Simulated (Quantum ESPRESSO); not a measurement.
How field gradients follow strain in Rb2NaYBr6 (Fm-3m)

```
CELL_PARAMETERS angstrom
      0.00000     5.70873     5.70873
      5.70873     0.00000     5.70873
      5.70873     5.70873     0.00000
ATOMIC_POSITIONS crystal
  Rb 0.75000 0.75000 0.75000
  Rb 0.25000 0.25000 0.25000
  Na 0.50000 0.50000 0.50000
  Y  0.00000 0.00000 0.00000
  Br 0.75587 0.24413 0.24413
  Br 0.24413 0.75587 0.75587
  Br 0.24413 0.75587 0.24413
  Br 0.75587 0.24413 0.75587
  Br 0.24413 0.24413 0.75587
  Br 0.75587 0.75587 0.24413
```
The cell was made here from a computed Materials Project entry: atoms relaxed in the unchanged cell (PBE without dispersion, pw.x of a modified build of Quantum ESPRESSO, symmetry kept). The parent is Rb2NaYBr6 in Fm-3m; whether this form has been observed was not checked. Stability against distortions was not tested. The run has no spin polarisation.

The last row's change in full: strained by +2 % along the cube axis and by -1 % across it, atoms relaxed (PBE, pw.x of Quantum ESPRESSO); the other rows go along the same path.

Method: field gradients by PBE PAW (JTH datasets; density from pw.x of Quantum ESPRESSO, gradients reconstructed from it by a script), 30 Ha, k-mesh 4×4×4 through Γ. Values are those of the named site's first atom. Cores are frozen. Against all-electron runs on small test molecules, this scheme's |Vzz| missed by −5 % on Br. Rb, Na, Y had no test against all-electron runs. The structure is static (0 K, no zero-point motion).

Unchanged cell: Vzz Rb (a.u.) = 0.000, Vzz Na (a.u.) = 0.000, Vzz Y (a.u.) = 0.000, Vzz Br1 (a.u.) = 0.943, Vzz Br2 (a.u.) = 0.943.

Task: How do these values move along the path (axial strain (%): -2, +2)?

Result: 
```json
[
 {"axial strain (%)": "-2", "Vzz Rb (a.u.)": "-0.003", "Vzz Na (a.u.)": "-0.039", "Vzz Y (a.u.)": "-0.116", "Vzz Br1 (a.u.)": "0.950", "Vzz Br2 (a.u.)": "0.910"},
 {"axial strain (%)": "0", "Vzz Rb (a.u.)": "0.000", "Vzz Na (a.u.)": "0.000", "Vzz Y (a.u.)": "0.000", "Vzz Br1 (a.u.)": "0.943", "Vzz Br2 (a.u.)": "0.943"},
 {"axial strain (%)": "+2", "Vzz Rb (a.u.)": "0.005", "Vzz Na (a.u.)": "0.036", "Vzz Y (a.u.)": "0.103", "Vzz Br1 (a.u.)": "0.927", "Vzz Br2 (a.u.)": "0.953"}
]
```

As single numbers, gradients under 0.02 a.u. lie near what cutoff and mesh leave (some 0.003 a.u. in our sweeps); these rows share cutoff and mesh counts, so their differences are steadier.
